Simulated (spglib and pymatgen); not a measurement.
Cs₂LiScCl₆: a form to analyse

```cif
data_Cl24Cs8Li4Sc4
_chemical_formula_sum 'Cs8 Li4 Sc4 Cl24'
_space_group_name_H-M_alt 'Fm-3m'
_space_group_IT_number 225
_space_group_name_Hall '-F 4 2 3'
_cell_length_a 10.41191
_cell_length_b 10.41191
_cell_length_c 10.41191
_cell_angle_alpha 90.000
_cell_angle_beta 90.000
_cell_angle_gamma 90.000
loop_
_atom_site_label
_atom_site_type_symbol
_atom_site_symmetry_multiplicity
_atom_site_Wyckoff_symbol
_atom_site_fract_x
_atom_site_fract_y
_atom_site_fract_z
_atom_site_occupancy
Cs1 Cs 8 c 0.25000 0.25000 0.25000 1
Li1 Li 4 b 0.50000 0.50000 0.50000 1
Sc1 Sc 4 a 0.00000 0.00000 0.00000 1
Cl1 Cl 24 e 0.00000 0.00000 0.24186 1
```

**Question.** Treat the ions as point charges Cs +1, Li +1, Sc +3, Cl -1: what are the Madelung potentials and the lattice sum per formula unit?

**Answer.** Ewald energy -75.01 eV per Cs2LiScCl6 (-7238 kJ/mol). Potentials: Cs (8c) -7.45 V, Li (4b) -11.48 V, Sc (4a) -22.83 V, Cl (24e) 9.19 V (zero of potential: the cell average). This is the point-charge term alone, without repulsion, polarisation or covalency.

Structure: Materials Project mp-1113004, relaxed with DFT. Analysis: spglib and pymatgen, 0.01 Å.
